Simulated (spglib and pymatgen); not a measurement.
# CrFe₄ in Fmmm

```cif
data_Cr4Fe16
_chemical_formula_sum 'Cr4 Fe16'
_space_group_name_H-M_alt 'Fmmm'
_space_group_IT_number 69
_space_group_name_Hall '-F 2 2'
_cell_length_a 2.85085
_cell_length_b 3.99426
_cell_length_c 20.11127
_cell_angle_alpha 90.000
_cell_angle_beta 90.000
_cell_angle_gamma 90.000
loop_
_space_group_symop_operation_xyz
  'x, y, z'
  '-x, -y, -z'
  '-x, -y, z'
  'x, y, -z'
  'x, -y, -z'
  '-x, y, z'
  '-x, y, -z'
  'x, -y, z'
  'x, y+1/2, z+1/2'
  '-x, -y+1/2, -z+1/2'
  '-x, -y+1/2, z+1/2'
  'x, y+1/2, -z+1/2'
  'x, -y+1/2, -z+1/2'
  '-x, y+1/2, z+1/2'
  '-x, y+1/2, -z+1/2'
  'x, -y+1/2, z+1/2'
  'x+1/2, y, z+1/2'
  '-x+1/2, -y, -z+1/2'
  '-x+1/2, -y, z+1/2'
  'x+1/2, y, -z+1/2'
  'x+1/2, -y, -z+1/2'
  '-x+1/2, y, z+1/2'
  '-x+1/2, y, -z+1/2'
  'x+1/2, -y, z+1/2'
  'x+1/2, y+1/2, z'
  '-x+1/2, -y+1/2, -z'
  '-x+1/2, -y+1/2, z'
  'x+1/2, y+1/2, -z'
  'x+1/2, -y+1/2, -z'
  '-x+1/2, y+1/2, z'
  '-x+1/2, y+1/2, -z'
  'x+1/2, -y+1/2, z'
loop_
_atom_site_label
_atom_site_type_symbol
_atom_site_symmetry_multiplicity
_atom_site_Wyckoff_symbol
_atom_site_fract_x
_atom_site_fract_y
_atom_site_fract_z
_atom_site_occupancy
Cr1 Cr 4 a 0.00000 0.00000 0.00000 1
Fe1 Fe 8 i 0.00000 0.00000 0.40036 1
Fe2 Fe 8 i 0.00000 0.00000 0.19976 1
```

Q: How many optical modes are there at Γ, of which symmetry, and which show in IR and Raman spectra?

A: Point group mmm, 5 atoms in the primitive cell, 15 modes. Γ = 2Ag + 2B2g + 2B3g + 3B1u + 3B2u + 3B3u. Acoustic: B1u + B2u + B3u. IR active: 2B1u + 2B2u + 2B3u. Raman active: 2Ag + 2B2g + 2B3g. Silent: none. (Labels as in phonopy's character tables, standard setting.)

Q: State what symmetry allows for the dielectric, piezoelectric and elastic tensors.

A: 
```
Property                                                                                Value
------------------------  -------------------------------------------------------------------
Point group                                                                               mmm
Centre of inversion                                                                       yes
Chiral (Sohncke) group                                                                     no
Spontaneous polarisation                                                            forbidden
Dielectric tensor                                       3 independent; non-zero ε11, ε22, ε33
Piezoelectric tensor                                                                 all zero
Elastic tensor            9 independent; non-zero C11, C12, C13, C22, C23, C33, C44, C55, C66
```

(Cartesian frame: a along x, b in the xy plane; Voigt indices.)

The structure is the DFT-relaxed one (GGA, GGA+U or r2SCAN) of Materials Project entry mp-1226230. Analysis: spglib and pymatgen, 0.01 Å.
